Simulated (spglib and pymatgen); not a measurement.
**Gd₂MgSi₂ in P4/mbm**

Space group P4/mbm (No. 127); a = b = 7.237 Å, c = 4.255 Å, α = β = γ = 90.00°

```json
[
 {"atom": "Gd", "site": "4h", "symmetry": "m.2m", "x": "0.3215", "y": "0.1785", "z": "0.5000"},
 {"atom": "Mg", "site": "2a", "symmetry": "4/m..", "x": "0.0000", "y": "0.0000", "z": "0.0000"},
 {"atom": "Si", "site": "4g", "symmetry": "m.2m", "x": "0.1168", "y": "0.3832", "z": "0.0000"}
]
```

Q: Describe the stacking of atomic layers parallel to (110) and the surface mesh of an ideal cut.

A: Surface mesh 4.255 Å × 10.235 Å, angle 90.0°, area 43.55 Å². The stacking repeats (up to a lateral shift) every 5.117 Å. Layers (atoms within 0.1 Å grouped), per mesh:

```
layer  height (Å)    atoms  gap to next (Å)
-----  ----------  -------  ---------------
1            0.00       Si             0.63
2            0.63       Gd             0.73
3            1.36      Mg2             0.73
4            2.10       Gd             0.63
5            2.73       Si             1.19
6            3.92  Si2 Gd2             1.19
```

Coordinates from mp-1205813 of the Materials Project (computed, not measured). Analysis: spglib and pymatgen, 0.01 Å.
